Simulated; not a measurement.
Input:

Input for the program:
```yaml
crystal:
  periodic: [false, false, false]
  atoms:
    - {symbol: Si, position_ang: [-1.09170908, -0.42147452, 0.05912026]}
    - {symbol: Si, position_ang: [1.09170908, 0.42147452, -0.05912026]}
    - {symbol: H, position_ang: [-1.80417259, 0.13430899, -1.16431801]}
    - {symbol: H, position_ang: [-1.78305292, 0.40210078, 1.13479131]}
    - {symbol: H, position_ang: [1.78305292, -0.40210078, -1.13479131]}
    - {symbol: H, position_ang: [1.80417259, -0.13430899, 1.16431801]}
basis:
  gaussian:
    orbitals: def2-SVP
hamiltonian:
  xc: {name: PBE0}
total_charge: -1
magnetization: {spin_polarized: true, initial_magnetization: 1}
```

Task: Predict the final energy.

Result: -580.92189 Eh (PBE0/def2-SVP). The basis has 56 functions.
